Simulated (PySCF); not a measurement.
Gas-phase reaction: AlH3 + F2 = AlH + 2 HF

Computed with PySCF and rigid-rotor harmonic-oscillator thermochemistry at 1 bar. † marks an energy on the PBE0/def2-TZVP geometry and frequencies; other levels use their own. 6-31G* has spherical d functions here. All species are closed-shell singlets. B3LYP is the form with VWN-RPA correlation. AlH3: computed as isolated molecules; such fragments, hydroxides, amides, oligomers or adducts are transient or little studied in the gas. The harmonic model lacks anharmonicity and excited electronic states, which grow with temperature; levels with a mode under 35 cm⁻¹ are left out.

ΔH° and ΔS° at 298 K: B3LYP/6-31G* -304 kJ, 126 J/K; B3LYP/def2-TZVP† -396 kJ, 126 J/K; BLYP/def2-TZVP† -377 kJ, 126 J/K.

Q: With the heat capacities included, give log10 K (1 bar) at 600, 800, 1600, 2000, 2500 K from B3LYP/6-31G*, B3LYP/def2-TZVP†, BLYP/def2-TZVP†.

A: 
| T (K) | B3LYP/6-31G* | B3LYP/def2-TZVP† | BLYP/def2-TZVP† |
|---|---|---|---|
| 600 | 33.1 | 41.1 | 39.5 |
| 800 | 26.5 | 32.5 | 31.3 |
| 1600 | 16.5 | 19.5 | 18.9 |
| 2000 | 14.5 | 16.9 | 16.4 |
| 2500 | 12.8 | 14.7 | 14.3 |
